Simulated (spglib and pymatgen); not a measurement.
An unreduced description of a crystal follows.

```cif
data_CeIn5Rh
_chemical_formula_sum 'Ce1 In5 Rh1'
_space_group_name_H-M_alt 'P 1'
_space_group_IT_number 1
_cell_length_a 7.53624
_cell_length_b 4.69550
_cell_length_c 10.04442
_cell_angle_alpha 62.130
_cell_angle_beta 41.384
_cell_angle_gamma 90.000
loop_
_space_group_symop_operation_xyz
  'x, y, z'
loop_
_atom_site_label
_atom_site_type_symbol
_atom_site_fract_x
_atom_site_fract_y
_atom_site_fract_z
_atom_site_occupancy
Ce1 Ce 0.04455 0.31996 0.67409 1
In1 In 0.34937 0.81996 0.67409 1
In2 In 0.54455 0.31996 0.17409 1
In3 In 0.73973 0.81996 0.67409 1
In4 In 0.23973 0.81996 0.17409 1
In5 In 0.84937 0.81996 0.17409 1
Rh1 Rh 0.54455 0.31996 0.67409 1
```

Question: Reduce this cell to its standard setting and name the space group.

Answer: Tetragonal, point group 4/mmm, Pearson symbol tP7; the primitive cell holds 7 atoms. Sites, in one of the equivalent choices of origin:

Space group P4/mmm (No. 123); a = b = 4.6955 Å, c = 7.5362 Å, α = β = γ = 90.00°

```tsv
atom	site	symmetry	x	y	z
Ce	1a	4/mmm	0.0000	0.0000	0.0000
In	1c	4/mmm	0.5000	0.5000	0.0000
In	4i	2mm.	0.0000	0.5000	0.3048
Rh	1b	4/mmm	0.0000	0.0000	0.5000
```

The structure is the DFT-relaxed one (GGA, GGA+U or r2SCAN) of Materials Project entry mp-20294. Worked out with spglib and pymatgen to 0.01 Å.
